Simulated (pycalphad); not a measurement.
All values are pycalphad results on the COST 507 light-alloy database (1999) (1 atm), not direct measurements. The database dates from 1999; later assessments differ in places, in temperatures and in the compounds included. Amounts are mole fractions of atoms.

Give the equilibrium state of Cr-16.5Mn (at.%) at 2050 K.

LIQUID, fraction 0.625, with 19.8 Mn at.%; BCC_A2, fraction 0.375, with 10.9 Mn at.%.

BCC_A2 is bcc.
